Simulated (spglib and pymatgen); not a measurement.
# CrI3: a form to analyse

```
CrI3
1.0
    6.96855     0.00000     0.00000
   -3.48427     6.03494     0.00000
    0.00000     0.00000    20.75586
Cr I
6 18
Direct
  0.22105   0.11052   0.00000
  0.88948   0.11052   0.33333
  0.88948   0.77895   0.66667
  0.55479   0.77740   0.00000
  0.22260   0.77739   0.33333
  0.22261   0.44521   0.66667
  0.88776   0.79908   0.92487
  0.20092   0.08868   0.25820
  0.91132   0.11224   0.59154
  0.20092   0.11224   0.74180
  0.91132   0.79908   0.40846
  0.88776   0.08868   0.07513
  0.24418   0.44417   0.92467
  0.55583   0.80001   0.25800
  0.19999   0.75582   0.59134
  0.55583   0.75582   0.74200
  0.19999   0.44417   0.40866
  0.24418   0.80001   0.07533
  0.53183   0.44391   0.07565
  0.55609   0.08792   0.40898
  0.91208   0.46817   0.74232
  0.55609   0.46817   0.59102
  0.91208   0.44391   0.25768
  0.53183   0.08792   0.92435
```

**Question.** Compute the reciprocal basis b1, b2, b3 (a_i·b_j = 2π δ_ij).

**Answer.** rows in 1/Å:
```
0.9016  0.5206  0.0000
0.0000  1.0411  0.0000
0.0000  0.0000  0.3027
```

Zone volume 0.2842 Å⁻³.

**Question.** How many irreducible k-points remain of a Γ-centred 6×6×2 mesh, with time reversal?

**Answer.** 14 of 72.

The structure is the DFT-relaxed one (GGA, GGA+U or r2SCAN) of Materials Project entry mp-1213805. (spglib and pymatgen; tolerance 0.01 Å.)
